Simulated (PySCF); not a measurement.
Gas-phase reaction: GeO2 + 2 F = GeF2 + O2

Method: PySCF energies plus ideal-gas RRHO corrections (1 bar). † marks an energy on the PBE0/def2-TZVP geometry and frequencies; other levels use their own. MP2 and CCSD(T) freeze the core. 6-31G* has spherical d functions here. Open shells (unrestricted): F (multiplicity 2), O2 (multiplicity 3); the rest are closed-shell singlets. Spin-orbit splitting is ignored; it lowers the true energy and changes the entropy of F. B3LYP is the form with VWN-RPA correlation. Ge: all electrons, no relativistic terms. GeO2: computed as isolated molecules; such fragments, hydroxides, amides, oligomers or adducts are transient or little studied in the gas. MP2 isn't extrapolated to the basis-set limit. CCSD(T) isn't extrapolated to the basis-set limit. Warning, large T1 diagnostic: GeO2 (CCSD(T)/def2-SVP†).

```
level               ΔH°(298 K), kJ
------------------  --------------
B3LYP/6-31G*                  -675
CCSD(T)/def2-SVP†             -582
MP2/def2-TZVPP†                  …
PBE0/def2-QZVP†               -633
ωB97X-V/def2-TZVP†               …
```

### Question
Complete the blanks.

### Answer

- MP2/def2-TZVPP†, ΔH°(298 K), kJ: -577
- ωB97X-V/def2-TZVP†, ΔH°(298 K), kJ: -650
